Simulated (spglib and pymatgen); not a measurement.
PrDy3 in P6₃/mmc

Space group P6₃/mmc (No. 194); a = 7.313 Å, b = 7.313 Å, c = 5.834 Å, α = 90.00°, β = 90.00°, γ = 120.00°

```
atom  site  symmetry       x       y       z
----  ----  --------  ------  ------  ------
Pr      2d      -6m2  0.6667  0.3333  0.2500
Dy      6h       mm2  0.1640  0.3280  0.2500
```

Q: List all atoms of the conventional cell.

A: 8 atoms, in fractional coordinates:

| atom | x | y | z |
|---|---|---|---|
| Pr | 0.3333 | 0.6667 | 0.7500 |
| Pr | 0.6667 | 0.3333 | 0.2500 |
| Dy | 0.1640 | 0.3280 | 0.2500 |
| Dy | 0.1640 | 0.8360 | 0.2500 |
| Dy | 0.3280 | 0.1640 | 0.7500 |
| Dy | 0.6720 | 0.8360 | 0.2500 |
| Dy | 0.8360 | 0.1640 | 0.7500 |
| Dy | 0.8360 | 0.6720 | 0.7500 |

Coordinates from mp-1186524 of the Materials Project (computed, not measured). By spglib and pymatgen, symprec 0.01 Å.
